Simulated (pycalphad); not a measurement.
Computed with pycalphad from the COST 507 light-alloy database (1999), at 1 atm. These are 1990s assessments: newer ones move some temperatures and phases. Amounts are mole fractions of atoms.

Problem. Give the equilibrium state of Al-0.69Mn-1.17Fe (at.%) at 725 K.

Solution. 
```
T = 725.00 K, P = 101325 Pa, N = 1 mol of atoms
G = -28097 J/mol, H = 9148 J/mol, S = 51.37 J/(mol K)  (SER reference)
chemical potentials (J/mol): Al -26160, Mn -127833, Fe -131763
phase             fraction      x(Al)      x(Mn)      x(Fe)
FCC_A1              0.8721     0.9999   7.19e-05   1.37e-05
AL6MN               0.1251     0.8571     0.0543     0.0886
AL13FE4             0.0028     0.7639     0.0169     0.2191
```

Problem. Give the equilibrium state of Al-0.69Mn-1.17Fe (at.%) at 950 K.

Solution. liquid, fraction 0.965, with 0.48 Mn, 0.88 Fe at.%; AL6MN, fraction 0.029, with 7.3 Mn, 7.0 Fe at.%; AL13FE4, fraction 0.006, with 3.1 Mn, 20.6 Fe at.%.

Database names, with the compositions (at.%) that they take in these runs: AL6MN: Al 86 Fe 7-9 Mn 5-7; AL13FE4: Al 76 Fe 21 Mn 2. FCC_A1 is fcc.
